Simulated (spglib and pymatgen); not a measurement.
Space group R-3m, hexagonal axes (No. 166); a = 5.3140 Å, b = 5.3140 Å, c = 23.8745 Å, α = 90.00°, β = 90.00°, γ = 120.00°

| atom | site | symmetry | x | y | z |
|---|---|---|---|---|---|
| Ce | 3a | -3m | 0.0000 | 0.0000 | 0.0000 |
| Ce | 6c | 3m | 0.0000 | 0.0000 | 0.2528 |
| Ce | 6c | 3m | 0.0000 | 0.0000 | 0.4142 |
| Fe | 6c | 3m | 0.0000 | 0.0000 | 0.1168 |
| B | 18g | .2 | 0.3318 | 0.3318 | 0.5000 |

Problem. Decompose the zone-centre vibrations into irreducible representations and say which are IR or Raman active.

Solution. Point group -3m, 13 atoms in the primitive cell, 39 modes. Γ = 4A1g + 2A2g + 6Eg + A1u + 6A2u + 7Eu. Acoustic: A2u + Eu. IR active: 5A2u + 6Eu. Raman active: 4A1g + 6Eg. Silent: 2A2g + A1u. (Labels as in phonopy's character tables, standard setting.)…

Problem. State what symmetry allows for the dielectric, piezoelectric and elastic tensors.

Solution. 
- Point group = -3m
- Centre of inversion = yes
- Chiral (Sohncke) group = no
- Spontaneous polarisation = forbidden
- Dielectric tensor = 2 independent; non-zero ε11, ε22, ε33
- Piezoelectric tensor = all zero
- Elastic tensor = 6 independent; non-zero C11, C12, C13, C14, C22, C23, C24, C33, C44, C55, C56, C66

(Cartesian frame: a along x, b in the xy plane; Voigt indices.)

The structure is the DFT-relaxed one (GGA, GGA+U or r2SCAN) of Materials Project entry mp-1105171. By spglib and pymatgen, symprec 0.01 Å.
